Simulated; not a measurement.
Input and output of a self-consistent single point for MoS2 (P3m1, 6 atoms in the cell) (unnamed code).

Method: PBE (plane waves, PAW; the unnamed code).

The change in words: lattice scaled by 0.98; kpoints.mp_grid.grid: 9 9 2 → 21 21 5. Reference geometry:
```xyz
6
Lattice="1.5721 -2.7230 0.0000 1.5721 2.7230 0.0000 0.0000 0.0000 12.2385" Properties=species:S:1:pos:R:3 pbc="T T T"
Mo     1.5721     0.9077     3.1096
Mo     1.5721    -0.9077     9.1789
S      1.5721     0.9077    10.7576
S      1.5721    -0.9077     4.6384
S      1.5721    -0.9077     1.4809
S      1.5721     0.9077     7.6001
```

Reference input (self-consistent single point, DFT, PBE, plane waves, default PAW files): basis.ecutwfc = 420 eV; kpoints.mp_grid.grid = 9 9 2; hamiltonian.xc = pbe; hamiltonian.pseudopotentials = {kind: paw} (the program's default PAW files); scf.occupations.method = fermi_dirac; scf.occupations.width = 0.01 eV. This run's input differs from it in these lines:

Input for the unnamed code:
```diff
@@ -3,5 +3,5 @@
   lattice:
-    - [1.572100, -2.722957, 0.000000]
-    - [1.572100, 2.722957, 0.000000]
-    - [0.000000, 0.000000, 12.238500]
+    - [1.540658, -2.668498, 0.000000]
+    - [1.540658, 2.668498, 0.000000]
+    - [0.000000, 0.000000, 11.993730]
   atoms:
@@ -16,3 +16,3 @@
 kpoints:
-  mp_grid: { grid: [9, 9, 2] }
+  mp_grid: { grid: [21, 21, 5] }
 hamiltonian:
```

The program printed (abridged):

```
SCF iter   1: F=—  HF=-13525.113362 eV  |F-HF|=—  |Δ(HF+E_count)|=         —  Δρ=6.16e-3  dr2=1.10e-2  ethr=1.77e-3  ⟨swp⟩=7.6  Hψ=32058  notcnv=0
all-band conjugate gradients solve this SCF's bands
preconditioner: auto → Resta (q_TF=auto, 2.452 Å⁻¹)
SCF iter   2: F=—  HF=-13525.120729 eV  |F-HF|=—  |Δ(HF+E_count)|=   7.37e-3  Δρ=3.52e-3  dr2=3.21e-3  ethr=2.11e-5  ⟨swp⟩=2.2  Hψ=13679  notcnv=0  defer=349
SCF iter   3: F=—  HF=-13525.125336 eV  |F-HF|=—  |Δ(HF+E_count)|=   4.61e-3  Δρ=2.81e-4  dr2=1.14e-4  ethr=6.16e-6  ⟨swp⟩=2.1  Hψ=10716  notcnv=0  defer=349
SCF iter   4: F=—  HF=-13525.125349 eV  |F-HF|=—  |Δ(HF+E_count)|=   1.33e-5  Δρ=1.01e-4  dr2=1.56e-5  ethr=2.19e-7  ⟨swp⟩=2.5  Hψ=11456  notcnv=0  defer=349
SCF iter   5: F=—  HF=-13525.125368 eV  |F-HF|=—  |Δ(HF+E_count)|=   1.96e-5  Δρ=1.79e-5  dr2=2.73e-7  ethr=2.99e-8  ⟨swp⟩=2.0  Hψ=9522  notcnv=0  defer=349
SCF iter   6: F=-13525.125369 eV  HF=-13525.125369 eV  |F-HF|=3.04e-9  |Δ(HF+E_count)|=   2.23e-7  Δρ=4.71e-6  dr2=3.46e-8  ethr=1.92e-10  ⟨swp⟩=8.8  Hψ=29166  notcnv=0
SCF 1 converged in 6 iterations: F = -13525.125369 eV  dr2 = 3.46e-8
Free energy (F): -13525.125369 eV
Internal energy: -13525.125369 eV  (E = F + TS)
E sigma→0 (E₀):  -13525.125369 eV
Fermi energy:    12.715786 eV
--- Forces (eV/Å), atoms counted from 1 ---
  atom   1  Mo    -0.00000000    -0.00000000    -1.72227812
  atom   2  Mo     0.00000000     0.00000000     0.01537245
  atom   3  S     -0.00000000    -0.00000000     0.85490054
  atom   4  S      0.00000000     0.00000000     1.75487695
  atom   5  S      0.00000000     0.00000000    -0.04983991
  atom   6  S     -0.00000000    -0.00000000    -0.85305413
--- Stress (GPa, compression-positive) ---
       14.660119       0.000000       0.000000
        0.000000      14.660119       0.000000
        0.000000       0.000000      13.621271
  P = ⅓ Tr σ = 14.3138 GPa (143.138 kbar)
  The stress holds the Pulay correction. Without it, at fixed plane waves, as pw.x and ABINIT print it: P = 14.2922 GPa
```

The run converged in 6 iterations. Against the reference run the free energy rises by 54.5 meV/atom, the pressure goes from 3.28 to 14.31 GPa, the largest force goes from 1.495 to 1.755 eV/Å and the gap on the mesh goes from 0.895 to 0.743 eV.

The starting cell has typed, rounded lattice constants, without a prior relaxation at this level. Its lattice was rescaled by up to half a per cent. One atom was moved a little off its site on purpose. For this run, on top of that: lattice scaled by 0.98. With a pressure of about 14 GPa the cell is away from its equilibrium volume at this level. Forces in this geometry exceed 1 eV/Å. The unnamed code's pressure includes its estimate of the finite-basis (Pulay) stress.

Cost on one core of a shared machine: roughly 60 s.
